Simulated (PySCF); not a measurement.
Gas-phase reaction: B(CH3)3 + 3 C3H7 (n-propyl) = B + 3 C4H10 (isobutane)

Computed with PySCF and rigid-rotor harmonic-oscillator thermochemistry at 1 bar. † marks an energy on the PBE0/def2-TZVP geometry and frequencies; other levels use their own. MP2 and CCSD(T) freeze the core. 6-31G* has spherical d functions here. Open shells (unrestricted): C3H7 (n-propyl) (multiplicity 2), B (multiplicity 2); the rest are closed-shell singlets. Spin-orbit splitting is ignored; it lowers the true energy and changes the entropy of B. B3LYP is the form with VWN-RPA correlation. MP2 isn't extrapolated to the basis-set limit. CCSD(T) isn't extrapolated to the basis-set limit.

```json
[
 {"level": "B3LYP/6-31G*", "ΔH°(298 K), kJ": "20"},
 {"level": "CCSD(T)/def2-SVP†", "ΔH°(298 K), kJ": "-44"},
 {"level": "MP2/def2-TZVPP†", "ΔH°(298 K), kJ": "[?]"},
 {"level": "PBE0/def2-SVP†", "ΔH°(298 K), kJ": "40"},
 {"level": "PBE0/def2-TZVP", "ΔH°(298 K), kJ": "[?]"}
]
```

Fill in the missing entries.


- MP2/def2-TZVPP†, ΔH°(298 K), kJ: -36
- PBE0/def2-TZVP, ΔH°(298 K), kJ: 46
